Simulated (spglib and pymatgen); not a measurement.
**GdCBr: one structure**

```
CELL_PARAMETERS angstrom
      3.53334    -1.92467     0.00000
      3.53334     1.92467     0.00000
     -0.82678     0.00000    10.14303
ATOMIC_POSITIONS crystal
  Gd 0.14413 0.14413 0.14526
  Gd 0.85587 0.85587 0.85474
  C  0.42577 0.42577 0.03615
  C  0.57423 0.57423 0.96385
  Br 0.17730 0.17730 0.66891
  Br 0.82270 0.82270 0.33109
```

Task: Give the reciprocal lattice vectors (with 2π) and the volume of the Brillouin zone.

Result: rows in 1/Å:
```
 0.8891  -1.6323   0.0725
 0.8891   1.6323   0.0725
 0.0000   0.0000   0.6195
```

Zone volume 1.798 Å⁻³.

Task: How many irreducible k-points remain of a Γ-centred 14×14×6 mesh, with time reversal?

Result: 324 of 1176.

Coordinates from mp-567572 of the Materials Project (computed, not measured). Analysis: spglib and pymatgen, 0.01 Å.
